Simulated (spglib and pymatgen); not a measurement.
Film: LaIn, Pm-3m (No. 221), a = b = c = 3.9541 Å, α = β = γ = 90.00°.

Substrate: Cu, Fm-3m (No. 225), a = b = c = 3.5774 Å, α = β = γ = 90.00°; face (001).

Q: Find a small coincidence cell for low-index faces of LaIn on Cu (001), and its misfit.

A: One answer among several that fit: lattice matching after Zur and McGill, cells up to 250 Å², about 3 % in length and 1 % in angle, strain as put on the film; geometry alone, chemistry at the interface ignored.

```tsv
film face	film meshes	substrate meshes	area (Å²)	side 1 (Å)	side 2 (Å)	angle (°)	strain 1 (%)	strain 2 (%)
(001)	2	5	32.0	5.66	5.66	90.0	+1.2	+1.2
(110)	7	25	160.0	5.66	28.28	90.0	+1.2	+2.2
(111)	6	25	160.0	5.66	28.28	90.0	+1.2	-2.7
(211)	5	30	192.0	5.66	33.94	90.0	+1.2	-0.9
```

Cu: Coordinates from mp-30 of the Materials Project (computed, not measured).

Structure: Materials Project mp-20582, relaxed with DFT. Analysis: spglib and pymatgen, 0.01 Å.
